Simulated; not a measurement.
Molecule: SiF (charge +1, singlet). 
Coordinates optimised at B3LYP-D3(BJ)/def2-TZVP:
```
Si
F 1 1.5423
```
Charge +1, spin multiplicity 1.

Basis-set convergence of Hartree-Fock and CCSD(T) correlation energies (hartree) with the program. Cores are frozen in the correlated levels unless marked. Spin-orbit coupling is left out. Non-relativistic.

| basis | functions | E(HF) | E(corr, CCSD(T)) | rough core time |
|---|---|---|---|---|
| cc-pV(D+d)Z | 37 | -388.10312 | -0.26891 | under 20 s |
| cc-pV(T+d)Z | 69 | -388.16046 | -0.34216 | under 20 s |
| cc-pV(Q+d)Z | 119 | -388.17314 | -0.36867 | under 20 s |
| cc-pV(5+d)Z | 191 | -388.17605 | -0.37878 | 30 s |

Extrapolating the two largest sets (X = 4 and 5) as X^-3: E(corr) = (125·(-0.37878) - 64·(-0.36867))/61 = -0.3894 Eh, an estimate of the basis-set limit. The largest set recovers 97.3 % of it, the smallest 69.1 %.
